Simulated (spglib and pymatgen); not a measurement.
# Sr₂P₇Br: one structure

An unreduced description of a crystal follows.

```yaml
crystal:
  lattice:
    - [5.75028, 8.00926, -0.77118]
    - [-13.71699, -2.20908, 1.60671]
    - [3.34536, -13.67403, 9.75991]
  atoms:
    - { symbol: Br, position: [0.44287, 0.43032, 0.26139] }
    - { symbol: Br, position: [0.52313, 0.31716, 0.95481] }
    - { symbol: Br, position: [0.94287, 0.62374, 0.76139] }
    - { symbol: Br, position: [0.63629, 0.12374, 0.45481] }
    - { symbol: P, position: [0.08548, 0.29903, 0.91398] }
    - { symbol: P, position: [0.93965, 0.24166, 0.74527] }
    - { symbol: P, position: [0.42947, 0.50582, 0.47093] }
    - { symbol: P, position: [0.58589, 0.19126, 0.62735] }
    - { symbol: P, position: [0.26378, 0.84984, 0.64008] }
    - { symbol: P, position: [0.38333, 0.93830, 0.55983] }
    - { symbol: P, position: [0.85075, 0.80918, 0.65637] }
    - { symbol: P, position: [0.63672, 0.96160, 0.14008] }
    - { symbol: P, position: [0.91062, 0.06021, 0.41398] }
    - { symbol: P, position: [0.79443, 0.96732, 0.97093] }
    - { symbol: P, position: [0.73533, 0.78631, 0.23869] }
    - { symbol: P, position: [0.26369, 0.59472, 0.12735] }
    - { symbol: P, position: [0.74762, 0.89764, 0.57612] }
    - { symbol: P, position: [0.55961, 0.22235, 0.73869] }
    - { symbol: P, position: [0.12314, 0.44845, 0.30222] }
    - { symbol: P, position: [0.10121, 0.52513, 0.47751] }
    - { symbol: P, position: [0.28323, 0.15276, 0.08885] }
    - { symbol: P, position: [0.70981, 0.69726, 0.89486] }
    - { symbol: P, position: [0.19617, 0.71264, 0.05983] }
    - { symbol: P, position: [0.38161, 0.78016, 0.24527] }
    - { symbol: P, position: [0.41235, 0.55622, 0.58885] }
    - { symbol: P, position: [0.42592, 0.68727, 0.80222] }
    - { symbol: P, position: [0.11491, 0.03484, 0.15637] }
    - { symbol: P, position: [0.98925, 0.05022, 0.32134] }
    - { symbol: P, position: [0.63629, 0.12374, 0.82134] }
    - { symbol: P, position: [0.20981, 0.62374, 0.39486] }
    - { symbol: P, position: [0.89704, 0.78588, 0.07612] }
    - { symbol: P, position: [0.14901, 0.96117, 0.97751] }
    - { symbol: Sr, position: [0.80953, 0.79698, 0.44472] }
    - { symbol: Sr, position: [0.78981, 0.95050, 0.77148] }
    - { symbol: Sr, position: [0.72645, 0.41882, 0.50564] }
    - { symbol: Sr, position: [0.84121, 0.62374, 0.21056] }
    - { symbol: Sr, position: [0.63629, 0.12374, 0.27148] }
    - { symbol: Sr, position: [0.30953, 0.62374, 0.94472] }
    - { symbol: Sr, position: [0.63629, 0.12374, 0.00564] }
    - { symbol: Sr, position: [0.34121, 0.32866, 0.71056] }
```

Q: Find the space group, the conventional cell and the occupied Wyckoff positions.

A: Cubic, point group 23, Pearson symbol cP40; the primitive cell holds 40 atoms. Sites, in one of the equivalent choices of origin:

Space group P2₁3 (No. 198); a = b = c = 9.8898 Å, α = β = γ = 90.00°

| atom | site | symmetry | x | y | z |
|---|---|---|---|---|---|
| Sr | 4a | .3. | 0.8525 | 0.8525 | 0.8525 |
| Sr | 4a | .3. | 0.5866 | 0.5866 | 0.5866 |
| P | 4a | .3. | 0.0368 | 0.0368 | 0.0368 |
| P | 12b | 1 | 0.0559 | 0.6194 | 0.2820 |
| P | 12b | 1 | 0.1128 | 0.2308 | 0.2983 |
| Br | 4a | .3. | 0.4033 | 0.4033 | 0.4033 |

The structure is the DFT-relaxed one (GGA, GGA+U or r2SCAN) of Materials Project entry mp-1195664. By spglib and pymatgen, symprec 0.01 Å.
